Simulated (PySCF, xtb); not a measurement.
C4H5BO2, SMILES C=CB1OCC1=O.

GFN2-xTB in xtb at its own geometry gives an orbital gap of 2.11 eV and a dipole moment of 1.74 D.

Geometry optimised at PBE-D3(BJ)/def2-SVP. The structure was generated by enumeration, and PubChem lists no compound with its InChIKey, so it may never have been made. Other conformers were not sampled.

Q: What does B3LYP/def2-TZVP run with PySCF give? (An estimate is asked for; the answer gives what the named calculation found.)

A: gap 4.23 eV (levels -6.82 and -2.59 eV), dipole 1.45 D.
